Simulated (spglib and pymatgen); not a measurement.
Space group P4/mbm (No. 127); a = b = 7.387 Å, c = 3.723 Å, α = β = γ = 90.00°

| atom | site | symmetry | x | y | z |
|---|---|---|---|---|---|
| Er | 4h | m.2m | 0.1714 | 0.3286 | 0.5000 |
| In | 2a | 4/m.. | 0.0000 | 0.0000 | 0.0000 |
| Cu | 4g | m.2m | 0.3795 | 0.1205 | 0.0000 |

List the spots of the zero-order Laue zone for the beam along [210].

one of each Friedel pair, out to 0.91 1/Å (kinematic intensities, thin crystal, no double diffraction; above 0.5 % of the strongest):

```
hkl      g (1/Å)  d (Å)  I (%)
-------  -------  -----  -----
001        0.269  3.723    0.6
1 -2 0     0.303  3.304    9.8
1 -2 1     0.405  2.471     48
1 -2 -1    0.405  2.471     48
002        0.537  1.861    100
2 -4 0     0.605  1.652    8.1
1 -2 2     0.617  1.622    3.1
1 -2 -2    0.617  1.622    3.1
2 -4 1     0.662  1.510    0.6
2 -4 -1    0.662  1.510    0.6
2 -4 2     0.809  1.235    4.5
2 -4 -2    0.809  1.235    4.5
1 -2 3     0.861  1.162     13
1 -2 -3    0.861  1.162     13
3 -6 0     0.908  1.101    1.4
```

Coordinates from mp-1078738 of the Materials Project (computed, not measured). Worked out with spglib and pymatgen to 0.01 Å.
